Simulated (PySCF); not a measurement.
Gas-phase reaction: 2 H2O2 ⇌ 2 H2O + O2

Method: PySCF energies plus ideal-gas RRHO corrections (1 bar). The comparison is the NASA 1993 polynomial table, which mixes measured and estimated data. † marks an energy on the PBE0/def2-TZVP geometry and frequencies; other levels use their own. 6-31G* has spherical d functions here. Open shells (unrestricted): O2 (multiplicity 3); the rest are closed-shell singlets. B3LYP is the form with VWN-RPA correlation.

B3LYP/def2-TZVP† gives ΔH°(298 K) = -222.7 kJ.

**Question.** What does HF/6-31G* give, and where does the table lie?

**Answer.** HF/6-31G*: -301.6 kJ. Table: -211.0 kJ.
